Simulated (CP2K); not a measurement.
CP2K run on RuSi (P2_13, 8 atoms in the cell): self-consistent single point.

Method: PBEsol, GPW, DZVP-MOLOPT-SR-GTH basis, GTH-PBE potentials (GTH_POTENTIALS) in CP2K 2026.2.

```
RuSi
1.0
    4.59613     0.00000     0.00000
    0.00000     4.59613     0.00000
    0.00000     0.00000     4.59613
Si Ru
4 4
Direct
  0.16200   0.33800   0.66200
  0.66200   0.16200   0.33800
  0.83800   0.83800   0.83800
  0.33800   0.66200   0.16200
  0.87200   0.62800   0.37200
  0.37200   0.87200   0.62800
  0.12800   0.12800   0.12800
  0.62800   0.37200   0.87200
```

Reference input (self-consistent single point, DFT PBE, GPW, DZVP-MOLOPT-SR-GTH basis, GTH-PBE potentials (GTH_POTENTIALS)): CUTOFF = 500 Ry; REL_CUTOFF = 50 Ry; SMEAR/METHOD = FERMI_DIRAC; ELECTRONIC_TEMPERATURE = 580.23 K; KPOINTS/SCHEME = MONKHORST-PACK 7 7 7; XC_FUNCTIONAL = PBE; Si/BASIS_SET = DZVP-MOLOPT-SR-GTH; Si/POTENTIAL = GTH-PBE-q4; Ru/BASIS_SET = DZVP-MOLOPT-SR-GTH; Ru/POTENTIAL = GTH-PBE-q16; METHOD = GPW; EPS_DEFAULT = 1e-10. This run's input differs from it in these lines:

```diff
@@ -43,3 +43,6 @@
     &XC
-      &XC_FUNCTIONAL PBE
+      &XC_FUNCTIONAL
+        &PBE
+          PARAMETRIZATION PBESOL
+        &END PBE
       &END XC_FUNCTIONAL
```

Output, abridged:

```
 SCF WAVEFUNCTION OPTIMIZATION

  Step     Update method      Time    Convergence         Total energy    Change
     1 NoMix/Diag. 0.30E+00      -     1.18916104      -397.5146125870 -3.98E+02
     2 Broy./Diag. 0.30E+00      -     0.05505627      -401.7680554243 -4.25E+00
     3 Broy./Diag. 0.30E+00      -     0.06500446      -397.7180283632  4.05E+00
     4 Broy./Diag. 0.30E+00      -     0.03100093      -394.4963853616  3.22E+00
     5 Broy./Diag. 0.30E+00      -     0.00728546      -394.6274362797 -1.31E-01
     6 Broy./Diag. 0.30E+00      -     0.00462398      -394.3470742703  2.80E-01
   [... 3 lines left out ...]
    10 Broy./Diag. 0.30E+00      -     0.00003859      -394.3365691320  2.41E-03
    11 Broy./Diag. 0.30E+00      -     0.00001500      -394.3371689193 -6.00E-04
    12 Broy./Diag. 0.30E+00      -     0.00000402      -394.3370328555  1.36E-04
    13 Broy./Diag. 0.30E+00      -     0.00000069      -394.3371330244 -1.00E-04
  *** SCF run converged in    13 steps ***

  Overlap energy of the core charge distribution:               0.00000000016036
  Self energy of the core charge distribution:               -712.81119477407856
  Core Hamiltonian energy:                                    166.97029007690307
  Hartree energy:                                             197.15661326649652
  Exchange-correlation energy:                                -45.65256642258670
  Electronic entropic energy:                                  -0.00027517632590
  Fermi energy:                                                 0.59799139610932

  Total energy:                                              -394.33713302441993
  Total energy (extrapolated to T->0):                       -394.33699543625698

   [... lines left out ...]

 STRESS| Analytical stress tensor [bar]
 STRESS|                        x                   y                   z
 STRESS|      x        2.23507473211E+05   1.79611896970E-02  -1.24812108114E-02
 STRESS|      y        1.79611896970E-02   2.23507681329E+05   8.14206852047E-03
 STRESS|      z       -1.24812108114E-02   8.14206852047E-03   2.23507116302E+05
 STRESS| 1/3 Trace                                             2.23507423614E+05
```

The run converged in 13 iterations. Against the reference run the pressure goes from 27.86 to 22.35 GPa, the largest force hardly changes (0.793 to 0.800 eV/Å) and the gap on the mesh hardly changes (0.295 to 0.292 eV).

The starting cell has typed, rounded lattice constants, without a prior relaxation at this level. Its lattice was rescaled by a random factor within 2.5 % of one. Spin polarisation is off. Values carry the incompleteness of an atom-centred basis. The potentials were made for another functional than the one used. With a pressure of about 22 GPa the cell is away from its equilibrium volume at this level.

Cost on one core of a shared machine: roughly 4 min.
